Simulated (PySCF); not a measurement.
Gas-phase reaction: 2 (CH3)3Si ⇌ 2 CH3SiH2 + C4H8 (cis-2-butene)

Method: PySCF energies plus ideal-gas RRHO corrections (1 bar). S°(298 K) at PBE0/def2-TZVP differs from the NASA 1993 table for C4H8 (cis-2-butene) (-6 J/mol/K); whether the harmonic model or the table's entry is off was not settled. † marks an energy on the PBE0/def2-TZVP geometry and frequencies; other levels use their own. MP2 and CCSD(T) freeze the core. Open shells (unrestricted): (CH3)3Si (multiplicity 2), CH3SiH2 (multiplicity 2); the rest are closed-shell singlets. (CH3)3Si, CH3SiH2: computed as isolated molecules; such fragments, hydroxides, amides, oligomers or adducts are transient or little studied in the gas. MP2 isn't extrapolated to the basis-set limit; its ΔH°(298 K) is 196.3 kJ in def2-SVP and 234.8 kJ in def2-TZVPP. CCSD(T) isn't extrapolated to the basis-set limit. The harmonic model lacks anharmonicity and excited electronic states, which grow with temperature; levels with a mode under 35 cm⁻¹ are left out. Internal rotation in (CH3)3Si, CH3SiH2, C4H8 (cis-2-butene) is treated as a harmonic vibration of one conformer, which makes the entropy rough.

| level | ΔE electronic, kJ | ΔH°(298 K), kJ | ΔS°(298 K), J/K | ΔG°(1600 K), kJ |
|---|---|---|---|---|
| BLYP/def2-TZVP† | 205 | 183 | 157 | -47 |
| CCSD(T)/def2-SVP† | 198 | 176 | 157 | -54 |
| HF/def2-TZVP† | 199 | 177 | 157 | -53 |
| MP2/def2-SVP† | 219 | 196 | 157 | -33 |
| MP2/def2-TZVPP† | 257 | 235 | 157 | 5 |
| PBE0/def2-TZVP | 250 | 228 | 157 | -2 |
| LDA/def2-TZVP† | 270 | 248 | 157 | 18 |
ΔH° is lowest at CCSD(T)/def2-SVP† and highest at LDA/def2-TZVP†. No reference value is set beside these.
